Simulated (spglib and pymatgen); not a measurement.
Space group Pnma (No. 62); a = 7.392 Å, b = 4.491 Å, c = 26.591 Å, α = 90.00°, β = 90.00°, γ = 90.00°

| atom | site | symmetry | x | y | z |
|---|---|---|---|---|---|
| Ca | 4c | .m. | 0.2483 | 0.2500 | 0.5773 |
| Ca | 4c | .m. | 0.2150 | 0.2500 | 0.2730 |
| Sn | 4c | .m. | 0.4641 | 0.2500 | 0.4569 |
| Sn | 4c | .m. | 0.0394 | 0.2500 | 0.4566 |
| Sn | 4c | .m. | 0.1202 | 0.2500 | 0.7021 |
| Sn | 4c | .m. | 0.2099 | 0.7500 | 0.3686 |
| Sn | 4c | .m. | 0.0917 | 0.2500 | 0.1530 |
| Pt | 4c | .m. | 0.0002 | 0.7500 | 0.1997 |
| Pt | 4c | .m. | 0.2446 | 0.2500 | 0.9721 |
| Pt | 4c | .m. | 0.4597 | 0.2500 | 0.1426 |

### Question
Expand the sites to the full conventional cell.

### Answer
40 atoms, in fractional coordinates:

```tsv
atom	x	y	z
Ca	0.2483	0.2500	0.5773
Ca	0.2517	0.7500	0.0773
Ca	0.7483	0.2500	0.9227
Ca	0.7517	0.7500	0.4227
Ca	0.2150	0.2500	0.2730
Ca	0.2850	0.7500	0.7730
Ca	0.7150	0.2500	0.2270
Ca	0.7850	0.7500	0.7270
Sn	0.0359	0.7500	0.9569
Sn	0.4641	0.2500	0.4569
Sn	0.5359	0.7500	0.5431
Sn	0.9641	0.2500	0.0431
Sn	0.0394	0.2500	0.4566
Sn	0.4606	0.7500	0.9566
Sn	0.5394	0.2500	0.0434
Sn	0.9606	0.7500	0.5434
Sn	0.1202	0.2500	0.7021
Sn	0.3798	0.7500	0.2021
Sn	0.6202	0.2500	0.7979
Sn	0.8798	0.7500	0.2979
Sn	0.2099	0.7500	0.3686
Sn	0.2901	0.2500	0.8686
Sn	0.7099	0.7500	0.1314
Sn	0.7901	0.2500	0.6314
Sn	0.0917	0.2500	0.1530
Sn	0.4083	0.7500	0.6530
Sn	0.5917	0.2500	0.3470
Sn	0.9083	0.7500	0.8470
Pt	0.0002	0.7500	0.1997
Pt	0.4998	0.2500	0.6997
Pt	0.5002	0.7500	0.3003
Pt	0.9998	0.2500	0.8003
Pt	0.2446	0.2500	0.9721
Pt	0.2554	0.7500	0.4721
Pt	0.7446	0.2500	0.5279
Pt	0.7554	0.7500	0.0279
Pt	0.0403	0.7500	0.6426
Pt	0.4597	0.2500	0.1426
Pt	0.5403	0.7500	0.8574
Pt	0.9597	0.2500	0.3574
```

The structure is the DFT-relaxed one (GGA, GGA+U or r2SCAN) of Materials Project entry mp-21774. Analysis: spglib and pymatgen, 0.01 Å.
